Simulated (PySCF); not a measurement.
Gas-phase reaction: SnH2 + 2 Br2 = SnBr4 + H2

Method: PySCF energies (xtb for GFN2) plus ideal-gas RRHO corrections (1 bar). † marks an energy on the PBE0/def2-TZVP geometry and frequencies; other levels use their own. MP2 and CCSD(T) freeze the core. All species are closed-shell singlets. B3LYP is the form with VWN-RPA correlation. Sn: scalar-relativistic def2 core potential, no spin-orbit coupling. Br: all electrons, no relativistic terms. SnH2: computed as isolated molecules; such fragments, hydroxides, amides, oligomers or adducts are transient or little studied in the gas. MP2 isn't extrapolated to the basis-set limit. CCSD(T) isn't extrapolated to the basis-set limit.

| level | ΔH°(298 K), kJ |
|---|---|
| B3LYP/def2-TZVP† | ? |
| BLYP/def2-TZVP† | -543 |
| CCSD(T)/def2-SVP† | -630 |
| GFN2-xTB | ? |
| MP2/def2-SVP† | -688 |
| PBE/def2-TZVP† | -585 |
| PBE0/def2-QZVP† | ? |
| PBE0/def2-SVP† | -613 |
| LDA/def2-TZVP† | ? |

Question: Some entries are withheld; supply them.

Answer: 
- B3LYP/def2-TZVP†, ΔH°(298 K), kJ: -575
- GFN2-xTB, ΔH°(298 K), kJ: -381
- PBE0/def2-QZVP†, ΔH°(298 K), kJ: -613
- LDA/def2-TZVP†, ΔH°(298 K), kJ: -622
